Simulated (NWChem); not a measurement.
System: C₄H₅NO; SMILES c1(cocc1)N

```xyz
11

N     -0.0197     2.0960     0.0751
C     -0.0178     0.7090     0.0045
C      1.1482    -0.1289     0.0135
C      0.6883    -1.4120     0.0072
O     -0.6499    -1.4396    -0.0016
C     -1.0843    -0.1517    -0.0089
H      0.7566     2.5287    -0.4116
H     -0.8937     2.5241    -0.2067
H      2.1877     0.1923     0.0362
H      1.1934    -2.3751     0.0090
H     -2.1601    -0.0014    -0.0062
```
Atoms are numbered in this order, from 1.

Program: NWChem. Pople sets run with spherical d functions. Structure relaxed at the PBE0/def2-SVP level. Static field.

Problem. Order these by “anisotropy (bohr³)”, lowest first: B3LYP/6-31G*; B3LYP/6-31+G*; B3LYP/def2-SVP; B3LYP/aug-cc-pVDZ.

Solution. B3LYP/6-31+G* (26.8), B3LYP/aug-cc-pVDZ (28.3), B3LYP/def2-SVP (32.5), B3LYP/6-31G* (36.8)
